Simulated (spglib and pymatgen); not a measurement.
Film: Nb2CrB2, P4/mbm (No. 127), a = b = 5.9541 Å, c = 3.2563 Å, α = β = γ = 90.00°.

Substrate: Cu, Fm-3m (No. 225), a = b = c = 3.5774 Å, α = β = γ = 90.00°; face (110).

Find a small coincidence cell for low-index faces of Nb2CrB2 on Cu (110), and its misfit.

Several could match; the one computed here: lattice matching after Zur and McGill, cells up to 250 Å², about 3 % in length and 1 % in angle, strain as put on the film; geometry alone, chemistry at the interface ignored.

```tsv
film face	film meshes	substrate meshes	area (Å²)	side 1 (Å)	side 2 (Å)	angle (°)	strain 1 (%)	strain 2 (%)
(001)	none	–	–	–	–	–	–	–
(100)	9	20	181.0	12.65	14.53	80.0	+2.5	+1.5
(110)	4	12	108.6	8.76	13.14	70.5	-2.9	+1.9
(101)	5	22	199.1	8.76	22.77	86.3	-2.9	+1.5
```

Cu: Structure: Materials Project mp-30, relaxed with DFT.

Coordinates from mp-1079560 of the Materials Project (computed, not measured). Analysis: spglib and pymatgen, 0.01 Å.
